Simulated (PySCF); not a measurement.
Gas-phase reaction: 2 SrOH + H2 ⇌ 2 Sr + 2 H2O

Method: PySCF energies plus ideal-gas RRHO corrections (1 bar). The comparison is the NASA 1993 polynomial table, which mixes measured and estimated data. † marks an energy on the PBE0/def2-TZVP geometry and frequencies. MP2 and CCSD(T) freeze the core. Open shells (unrestricted): SrOH (multiplicity 2); the rest are closed-shell singlets. Sr: scalar-relativistic def2 core potential, no spin-orbit coupling. MP2 isn't extrapolated to the basis-set limit; its ΔH°(298 K) is 212.8 kJ in def2-SVP and 210.3 kJ in def2-TZVPP. CCSD(T) isn't extrapolated to the basis-set limit; its ΔH°(298 K) is 182.3 kJ in def2-SVP and 185.3 kJ in def2-TZVPP. The harmonic model lacks anharmonicity and excited electronic states, which grow with temperature; levels with a mode under 35 cm⁻¹ are left out. The table's entry may be an old estimate for SrOH (not checked at source).

```
level                ΔH°(298 K), kJ  minus table  ΔG°(1000 K), kJ
-------------------  --------------  -----------  ---------------
table                         255.4            -            180.8
CCSD(T)/def2-SVP†             182.3        -73.1            111.5
CCSD(T)/def2-TZVPP†           185.3        -70.1            114.5
MP2/def2-TZVPP†               210.3        -45.1            139.5
PBE/def2-TZVP†                259.6          4.2            188.7
r2SCAN/def2-TZVP†             308.9         53.5            238.1
LDA/def2-TZVP†                265.2          9.8            194.4
```
